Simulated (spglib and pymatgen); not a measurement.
Space group Pnma (No. 62); a = 18.1671 Å, b = 4.0177 Å, c = 4.1120 Å, α = β = γ = 90.00°

```csv
atom,site,symmetry,x,y,z
Pr,4c,.m.,0.3599,0.2500,0.2727
As,4c,.m.,0.0027,0.7500,0.3049
Se,4c,.m.,0.1872,0.2500,0.2704
```

Q: What layers does a cut along (010) meet, and what is the surface unit cell?

A: Surface mesh 4.112 Å × 18.167 Å, angle 90.0°, area 74.70 Å². The stacking repeats (up to a lateral shift) every 4.018 Å. Layers (atoms within 0.1 Å grouped), per mesh:

```json
[
 {"layer": "1", "height (Å)": "0.00", "atoms": "As2 Pr2 Se2", "gap to next (Å)": "2.01"},
 {"layer": "2", "height (Å)": "2.01", "atoms": "As2 Pr2 Se2", "gap to next (Å)": "2.01"}
]
```

Structure: Materials Project mp-1209547, relaxed with DFT. Worked out with spglib and pymatgen to 0.01 Å.
